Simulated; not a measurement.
Refining one setting for NaAsF6 (R-3, 8 atoms in the cell)

```
NaAsF6
1.0
    2.52105     1.45553     4.65693
   -2.52105     1.45553     4.65693
    0.00000    -2.91106     4.65693
Na As F
1 1 6
Direct
  0.50000   0.50000   0.50000
  0.00000   0.00000   0.00000
  0.34813   0.07606   0.79001
  0.65187   0.92394   0.20999
  0.79001   0.34813   0.07606
  0.20999   0.65187   0.92394
  0.07606   0.79001   0.34813
  0.92394   0.20999   0.65187
```

Level of theory: HSE06, default PAW files made with PBE (plane waves).

The starting cell comes from a database of computed structures (which also holds hypothetical and non-ambient phases and stackings), without a prior relaxation at this level. Its lattice was rescaled by a random factor within 2.5 % of one. In the base run, with a pressure of about 3 GPa the cell is away from its equilibrium volume at this level. The program's pressure includes its estimate of the finite-basis (Pulay) stress.

Held fixed: basis.ecutwfc = 420 eV; hamiltonian.xc = hse06; hamiltonian.pseudopotentials = {kind: paw} (the program's default PAW files); scf.occupations.method = gaussian; scf.occupations.width = 0.01 eV.

ΔF is the free energy per atom less that of the last row (5 5 5).

The series runs over kpoints.mp_grid.grid = 1 1 1; 2 2 2; 3 3 3; 5 5 5.

From which setting on does the gap on the mesh stay within 0.02 eV of the last one?

From kpoints.mp_grid.grid = 2 2 2 on; the one before it is off by 0.12 eV.

From which setting on does the pressure stay within 1 GPa of the last one?

From kpoints.mp_grid.grid = 2 2 2 on; the one before it is off by 1.1 GPa. The value it settles on is 3.2 GPa at this level of theory and with the other settings as held.

```csv
kpoints.mp_grid.grid,ΔF (meV/atom),pressure (GPa),largest force (eV/Å),gap on the mesh (eV),k-points,iterations,rough core time (s)
1 1 1,74.0,4.34,0.247,8.715,1,13,5
2 2 2,0.44,3.24,0.110,8.594,4,15,20
3 3 3,-0.03,3.23,0.111,8.611,6,15,40
5 5 5,0.00,3.23,0.111,8.599,23,15,200
```

The gap is read on the k-point mesh of the run and can differ from the gap over the whole zone at this level.

Keys are those of the program.
